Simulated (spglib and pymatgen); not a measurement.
## La5MnOs3O16 in P-1

```cif
data_La5MnO16Os3
_chemical_formula_sum 'La5 Mn1 Os3 O16'
_space_group_name_H-M_alt 'P-1'
_space_group_IT_number 2
_space_group_name_Hall '-P 1'
_cell_length_a 5.70634
_cell_length_b 5.71720
_cell_length_c 10.25488
_cell_angle_alpha 94.006
_cell_angle_beta 93.763
_cell_angle_gamma 90.864
loop_
_atom_site_label
_atom_site_type_symbol
_atom_site_symmetry_multiplicity
_atom_site_Wyckoff_symbol
_atom_site_fract_x
_atom_site_fract_y
_atom_site_fract_z
_atom_site_occupancy
La1 La 2 i 0.51240 0.02680 0.20290 1
La2 La 2 i 0.03340 0.50570 0.20910 1
La3 La 1 b 0.00000 0.00000 0.50000 1
Mn1 Mn 1 e 0.50000 0.50000 0.00000 1
Os1 Os 2 i 0.55270 0.55170 0.39340 1
Os2 Os 1 a 0.00000 0.00000 0.00000 1
O1 O 2 i 0.32040 0.30600 0.43300 1
O2 O 2 i 0.22870 0.22230 0.67480 1
O3 O 2 i 0.46140 0.45500 0.20410 1
O4 O 2 i 0.08310 0.07920 0.18690 1
O5 O 2 i 0.29950 0.77940 0.36590 1
O6 O 2 i 0.79400 0.31150 0.36930 1
O7 O 2 i 0.70320 0.18170 0.00450 1
O8 O 2 i 0.17820 0.28960 0.96280 1
```

### Question
Decompose the zone-centre vibrations into irreducible representations and say which are IR or Raman active.

### Answer
Point group -1, 25 atoms in the primitive cell, 75 modes. Γ = 33Ag + 42Au. Acoustic: 3Au. IR active: 39Au. Raman active: 33Ag. Silent: none. (Labels as in phonopy's character tables, standard setting.)

Structure: Materials Project mp-644707, relaxed with DFT. Worked out with spglib and pymatgen to 0.01 Å.
